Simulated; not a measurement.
Breaking a bond: GaH, singlet.

Computed with: FCI = full CI/aug-cc-pVTZ, cores with 3d frozen; NEVPT2 = unnamed code with SC NEVPT2 on CASSCF(4,5)/aug-cc-pVTZ, cores with 3d frozen; RKS-BLYP = restricted BLYP/aug-cc-pVTZ.

Energies are in kJ/mol, each relative to the lowest point of its own curve near equilibrium.

| R / Å | FCI | NEVPT2 | RKS-BLYP |
|---|---|---|---|
| 1.27 | 148.7 | 149.1 | 143.7 |
| 1.35 | 85.3 | 85.6 | 83.2 |
| 1.42 | 48.1 | 48.4 | 47.5 |
| 1.51 | 18.7 | 19.0 | 19.0 |
| 1.58 | 6.3 | 6.5 | 6.8 |
| 1.62 | 2.4 | 2.6 | 2.8 |
| 1.68 | 0.0 | 0.0 | 0.0 |
| 1.73 | 0.6 | ___ | 0.1 |
| 1.79 | 3.7 | ___ | ___ |
| 1.85 | 8.9 | 8.3 | 6.8 |
| 1.95 | 21.0 | 20.0 | 17.4 |
| 2.07 | 39.2 | 37.5 | 33.5 |
| 2.28 | 75.3 | 72.5 | 66.4 |
| 2.53 | 118.8 | 114.6 | 107.0 |
| 2.77 | 157.0 | 151.6 | 143.5 |
| 2.98 | 186.3 | 179.7 | 172.1 |
| 3.34 | 226.1 | 217.6 | 213.6 |
| 3.66 | 250.5 | 240.5 | 242.9 |
| 4.14 | 271.2 | 259.3 | 275.4 |
| 4.53 | 278.9 | — | 293.9 |
| 4.94 | 282.5 | — | 307.7 |
| 5.97 | 284.8 | — | ___ |
| 6.68 | ___ | — | ___ |

Task: What belongs in the gaps?

Result: 
- 1.73, NEVPT2: 0.4
- 1.79, NEVPT2: 3.3
- 1.79, RKS-BLYP: 2.5
- 5.97, RKS-BLYP: 327.1
- 6.68, FCI: 285.0
- 6.68, RKS-BLYP: 333.5

Dashes: no converged value, or the column stops at the first point that the program doubted or that broke a chosen test of continuity, which isn't proof of a fault.

Also computed but left out beside FCI, since their determinant holds another spin at the minimum (<S²> over 0.7 above the pure value): UHF/STO-3G. The restricted form behind RKS-BLYP keeps the bonding electrons paired and can't separate into open-shell fragments.
